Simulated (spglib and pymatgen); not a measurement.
Sr$_{2}$SnS$_{5}$ in P2₁2₁2

Space group P2₁2₁2 (No. 18); a = 11.779 Å, b = 15.812 Å, c = 4.104 Å, α = β = γ = 90.00°

| atom | site | symmetry | x | y | z |
|---|---|---|---|---|---|
| Sr | 4c | 1 | 0.2478 | 0.0713 | 0.0253 |
| Sr | 4c | 1 | 0.1229 | 0.8216 | 0.0104 |
| Sn | 4c | 1 | 0.0633 | 0.3691 | 0.5513 |
| S | 4c | 1 | 0.0508 | 0.1032 | 0.5132 |
| S | 2b | ..2 | 0.5000 | 0.0000 | 0.1057 |
| S | 4c | 1 | 0.3659 | 0.1782 | 0.5174 |
| S | 4c | 1 | 0.1136 | 0.2733 | 0.0042 |
| S | 4c | 1 | 0.2500 | 0.4313 | 0.4682 |
| S | 2a | ..2 | 0.0000 | 0.0000 | 0.2371 |

Question: List all atoms of the conventional cell.

Answer: 32 atoms, in fractional coordinates:

```json
[
 {"atom": "Sr", "x": "0.2478", "y": "0.0713", "z": "0.0253"},
 {"atom": "Sr", "x": "0.2522", "y": "0.5713", "z": "0.9747"},
 {"atom": "Sr", "x": "0.7478", "y": "0.4287", "z": "0.9747"},
 {"atom": "Sr", "x": "0.7522", "y": "0.9287", "z": "0.0253"},
 {"atom": "Sr", "x": "0.1229", "y": "0.8216", "z": "0.0104"},
 {"atom": "Sr", "x": "0.3771", "y": "0.3216", "z": "0.9896"},
 {"atom": "Sr", "x": "0.6229", "y": "0.6784", "z": "0.9896"},
 {"atom": "Sr", "x": "0.8771", "y": "0.1784", "z": "0.0104"},
 {"atom": "Sn", "x": "0.0633", "y": "0.3691", "z": "0.5513"},
 {"atom": "Sn", "x": "0.4367", "y": "0.8691", "z": "0.4487"},
 {"atom": "Sn", "x": "0.5633", "y": "0.1309", "z": "0.4487"},
 {"atom": "Sn", "x": "0.9367", "y": "0.6309", "z": "0.5513"},
 {"atom": "S", "x": "0.0508", "y": "0.1032", "z": "0.5132"},
 {"atom": "S", "x": "0.4492", "y": "0.6032", "z": "0.4868"},
 {"atom": "S", "x": "0.5508", "y": "0.3968", "z": "0.4868"},
 {"atom": "S", "x": "0.9492", "y": "0.8968", "z": "0.5132"},
 {"atom": "S", "x": "0.0000", "y": "0.5000", "z": "0.8943"},
 {"atom": "S", "x": "0.5000", "y": "0.0000", "z": "0.1057"},
 {"atom": "S", "x": "0.1341", "y": "0.6782", "z": "0.4826"},
 {"atom": "S", "x": "0.3659", "y": "0.1782", "z": "0.5174"},
 {"atom": "S", "x": "0.6341", "y": "0.8218", "z": "0.5174"},
 {"atom": "S", "x": "0.8659", "y": "0.3218", "z": "0.4826"},
 {"atom": "S", "x": "0.1136", "y": "0.2733", "z": "0.0042"},
 {"atom": "S", "x": "0.3864", "y": "0.7733", "z": "0.9958"},
 {"atom": "S", "x": "0.6136", "y": "0.2267", "z": "0.9958"},
 {"atom": "S", "x": "0.8864", "y": "0.7267", "z": "0.0042"},
 {"atom": "S", "x": "0.2500", "y": "0.4313", "z": "0.4682"},
 {"atom": "S", "x": "0.2500", "y": "0.9313", "z": "0.5318"},
 {"atom": "S", "x": "0.7500", "y": "0.0687", "z": "0.5318"},
 {"atom": "S", "x": "0.7500", "y": "0.5687", "z": "0.4682"},
 {"atom": "S", "x": "0.0000", "y": "0.0000", "z": "0.2371"},
 {"atom": "S", "x": "0.5000", "y": "0.5000", "z": "0.7629"}
]
```

The structure is the DFT-relaxed one (GGA, GGA+U or r2SCAN) of Materials Project entry mp-1218773. (spglib and pymatgen; tolerance 0.01 Å.)
